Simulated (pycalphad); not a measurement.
Source of the numbers: pycalphad with the COST 507 light-alloy database (1999); pressure 1 atm. These are 1990s assessments: newer ones move some temperatures and phases. Diffusion is slow at the low end, where real alloys seldom reach equilibrium.

## Ti-83.8Ta (at.%): equilibrium cooling sequence

```
T (°C)  phases above  phases below
------  ------------  ------------
2758.5        liquid  bcc + liquid
2549.4  bcc + liquid           bcc
397.7            bcc     bcc + hcp
```

Changes were sought between steps of 50 K, so a narrower field can be missed.
